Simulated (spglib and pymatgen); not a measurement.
```cif
data_Cu2S14Si2Tb6
_chemical_formula_sum 'Tb6 Si2 Cu2 S14'
_space_group_name_H-M_alt 'P63'
_space_group_IT_number 173
_space_group_name_Hall 'P 6c'
_cell_length_a 9.94492
_cell_length_b 9.94492
_cell_length_c 5.70554
_cell_angle_alpha 90.000
_cell_angle_beta 90.000
_cell_angle_gamma 120.000
loop_
_atom_site_label
_atom_site_type_symbol
_atom_site_symmetry_multiplicity
_atom_site_Wyckoff_symbol
_atom_site_fract_x
_atom_site_fract_y
_atom_site_fract_z
_atom_site_occupancy
Tb1 Tb 6 c 0.35635 0.23109 0.24812 1
Si1 Si 2 b 0.33333 0.66667 0.33667 1
Cu1 Cu 2 a 0.00000 0.00000 0.20050 1
S1 S 2 b 0.66667 0.33333 0.46674 1
S2 S 6 c 0.10794 0.58604 0.48658 1
S3 S 6 c 0.09127 0.25675 0.22342 1
```

Q: State what symmetry allows for the dielectric, piezoelectric and elastic tensors.

A: 
| Property | Result |
|---|---|
| Point group | 6 |
| Centre of inversion | no |
| Chiral (Sohncke) group | yes |
| Spontaneous polarisation | allowed, components z |
| Dielectric tensor | 2 independent; non-zero ε11, ε22, ε33 |
| Piezoelectric tensor | 4 independent; non-zero d14, d15, d24, d25, d31, d32, d33 |
| Elastic tensor | 5 independent; non-zero C11, C12, C13, C22, C23, C33, C44, C55, C66 |

(Cartesian frame: a along x, b in the xy plane; Voigt indices.)

Coordinates from mp-560501 of the Materials Project (computed, not measured). Analysis: spglib and pymatgen, 0.01 Å.
